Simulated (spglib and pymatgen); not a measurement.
```cif
data_Ho8O24Te4
_chemical_formula_sum 'Ho8 Te4 O24'
_space_group_name_H-M_alt 'P212121'
_space_group_IT_number 19
_space_group_name_Hall 'P 2ac 2ab'
_cell_length_a 5.22893
_cell_length_b 9.02024
_cell_length_c 9.87756
_cell_angle_alpha 90.000
_cell_angle_beta 90.000
_cell_angle_gamma 90.000
loop_
_atom_site_label
_atom_site_type_symbol
_atom_site_symmetry_multiplicity
_atom_site_Wyckoff_symbol
_atom_site_fract_x
_atom_site_fract_y
_atom_site_fract_z
_atom_site_occupancy
Ho1 Ho 4 a 0.01950 0.39600 0.03770 1
Ho2 Ho 4 a 0.03840 0.28290 0.63460 1
Te1 Te 4 a 0.03880 0.00500 0.14850 1
O1 O 4 a 0.91380 0.15500 0.02870 1
O2 O 4 a 0.16850 0.55130 0.20020 1
O3 O 4 a 0.31180 0.14120 0.76220 1
O4 O 4 a 0.31950 0.14050 0.17930 1
O5 O 4 a 0.23240 0.38530 0.42990 1
O6 O 4 a 0.25630 0.08510 0.50520 1
```

### Question
Compute the powder pattern for Co Kα radiation (λ = 1.79026 Å).

### Answer
Simulated powder pattern, Co Kα, λ = 1.79026 Å (kinematic, ideal powder, no thermal factors, no anomalous dispersion; the 30 strongest lines at most, above 1 %, up to 2θ = 90°):

```
2θ (°)  d (Å)  I/Imax (%)    hkl
------  -----  ----------  -----
20.88   4.939          12  (002)
28.87   3.590         8.6  (102)
30.39   3.415          52  (120)
31.13   3.336          92  (112)
32.20   3.228         100  (121)
33.65   3.093          34  (013)
36.26   2.876          35  (031)
37.16   2.809          19  (122)
39.30   2.662          58  (113)
40.04   2.614          37  (200)
40.80   2.568          25  (032)
44.15   2.382         8.5  (014)
44.37   2.370          23  (123)
51.74   2.051         9.6  (042)
53.27   1.997          23  (213)
55.12   1.935          31  (231)
57.94   1.848         7.8  (105)
58.49   1.832          21  (232)
59.30   1.810          11  (025)
59.91   1.793         9.9  (134)
61.11   1.761          12  (214)
63.13   1.710          14  (125)
64.37   1.681          31  (151)
65.03   1.665          14  (044)
67.23   1.617         9.6  (312)
67.37   1.614         8.5  (242)
68.69   1.587         8.0  (144)
72.24   1.518          11  (313)
79.19   1.405          12  (244)
80.05   1.392          12  (136)
```

Structure: Materials Project mp-768762, relaxed with DFT. By spglib and pymatgen, symprec 0.01 Å.
